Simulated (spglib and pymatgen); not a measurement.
```cif
data_Cs4F24Fe4Zn4
_chemical_formula_sum 'Cs4 Zn4 Fe4 F24'
_space_group_name_H-M_alt 'Imma'
_space_group_IT_number 74
_space_group_name_Hall '-I 2b 2'
_cell_length_a 7.28977
_cell_length_b 7.41277
_cell_length_c 10.44454
_cell_angle_alpha 90.000
_cell_angle_beta 90.000
_cell_angle_gamma 90.000
loop_
_atom_site_label
_atom_site_type_symbol
_atom_site_symmetry_multiplicity
_atom_site_Wyckoff_symbol
_atom_site_fract_x
_atom_site_fract_y
_atom_site_fract_z
_atom_site_occupancy
Cs1 Cs 4 e 0.00000 0.25000 0.61931 1
Zn1 Zn 4 c 0.25000 0.25000 0.25000 1
Fe1 Fe 4 a 0.00000 0.00000 0.00000 1
F1 F 4 e 0.00000 0.75000 0.06399 1
F2 F 4 e 0.00000 0.25000 0.32285 1
F3 F 16 j 0.18912 0.05049 0.12204 1
```

Q: With the formal charges Cs +1, Zn +2, Fe +3, F -1, give the electrostatic site potentials and the Ewald energy per formula unit.

A: Ewald energy -109.32 eV per CsZnFeF6 (-10548 kJ/mol). Potentials: Cs (4e) -8.82 V, Zn (4c) -22.55 V, Fe (4a) -29.78 V, F (4e at 0.000, 0.750, 0.064) 14.46 V, F (4e at 0.000, 0.250, 0.323) 10.47 V, F (16j) 12.62 V (zero of potential: the cell average). This is the point-charge term alone, without repulsion, polarisation or covalency.

The structure is the DFT-relaxed one (GGA, GGA+U or r2SCAN) of Materials Project entry mp-1225833. (spglib and pymatgen; tolerance 0.01 Å.)
